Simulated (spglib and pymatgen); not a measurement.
The cell below is in an arbitrary setting: basis, origin, orientation and order of atoms are not standard.

```xyz
12
Lattice="7.3621 0.0000 0.0000 7.3621 4.7725 0.0000 0.0000 0.0000 8.3333" Properties=species:S:1:pos:R:3 pbc="T T T"
Ca     1.8220     0.9863     3.8958
Ca     5.5030     0.9863     2.9369
Ca     5.7936     3.3726     8.0624
Ca     9.4747     3.3726     7.1036
Pb    10.5897     3.3726     1.9715
Pb     8.0690     0.9863     0.6945
Pb     6.9086     3.3726     4.8612
Pb     4.3880     0.9863     6.1382
Pt     7.3179     0.9863     6.3217
Pt     7.6598     3.3726     2.1550
Pt     3.6369     0.9863     0.5110
Pt    11.3408     3.3726     4.6777
```

### Question
What is the symmetry of this crystal? Give space group, standard cell and sites.

### Answer
Orthorhombic, point group mmm, Pearson symbol oP12; the primitive cell holds 12 atoms. Sites, in one of the equivalent choices of origin:

Space group Pnma (No. 62); a = 7.362 Å, b = 4.773 Å, c = 8.333 Å, α = β = γ = 90.00°

```csv
atom,site,symmetry,x,y,z
Ca,4c,.m.,0.4803,0.2500,0.1925
Pt,4c,.m.,0.2268,0.2500,0.9014
Pb,4c,.m.,0.1712,0.7500,0.0766
```

Coordinates from mp-1103307 of the Materials Project (computed, not measured). (spglib and pymatgen; tolerance 0.01 Å.)
